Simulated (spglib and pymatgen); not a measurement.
## CoAuO2 structure problem

Space group P6₃/mmc (No. 194); a = b = 2.8846 Å, c = 12.1725 Å, α = β = 90.00°, γ = 120.00°

```
atom  site  symmetry       x       y       z
----  ----  --------  ------  ------  ------
Co      2a      -3m.  0.0000  0.0000  0.0000
Au      2c      -6m2  0.3333  0.6667  0.2500
O       4f       3m.  0.3333  0.6667  0.0781
```

Question: List the strongest reflections for Cu Kα radiation (λ = 1.54184 Å).

Answer: Simulated powder pattern, Cu Kα, λ = 1.54184 Å (kinematic, ideal powder, no thermal factors, no anomalous dispersion; the 30 strongest lines at most, above 1 %, up to 2θ = 90°):

| 2θ (°) | d (Å) | I/Imax (%) | hkl |
|---|---|---|---|
| 14.55 | 6.086 | 54 | (0002) |
| 29.35 | 3.043 | 54 | (0004) |
| 35.95 | 2.498 | 4.4 | (1 0 -1 0) |
| 36.73 | 2.447 | 100 | (1 0 -1 1) |
| 38.97 | 2.311 | 57 | (1 0 -1 2) |
| 42.49 | 2.127 | 41 | (1 0 -1 3) |
| 44.67 | 2.029 | 7.9 | (0006) |
| 47.06 | 1.931 | 1.6 | (1 0 -1 4) |
| 52.48 | 1.744 | 37 | (1 0 -1 5) |
| 58.62 | 1.575 | 22 | (1 0 -1 6) |
| 60.88 | 1.522 | 6.5 | (0008) |
| 64.62 | 1.442 | 23 | (1 1 -2 0) |
| 65.39 | 1.427 | 18 | (1 0 -1 7) |
| 66.64 | 1.403 | 8.6 | (1 1 -2 2) |
| 72.53 | 1.303 | 25 | (1 1 -2 4) |
| 76.70 | 1.243 | 12 | (2 0 -2 1) |
| 78.11 | 1.224 | 7.5 | (2 0 -2 2) |
| 78.59 | 1.217 | 1.1 | (0 0 0 10) |
| 80.45 | 1.194 | 7.5 | (2 0 -2 3) |
| 80.81 | 1.189 | 7.4 | (1 0 -1 9) |
| 81.96 | 1.176 | 8.4 | (1 1 -2 6) |
| 87.85 | 1.111 | 8.9 | (2 0 -2 5) |
| 89.58 | 1.094 | 5.8 | (1 0 -1 10) |

Structure: Materials Project mp-997158, relaxed with DFT. Analysis: spglib and pymatgen, 0.01 Å.
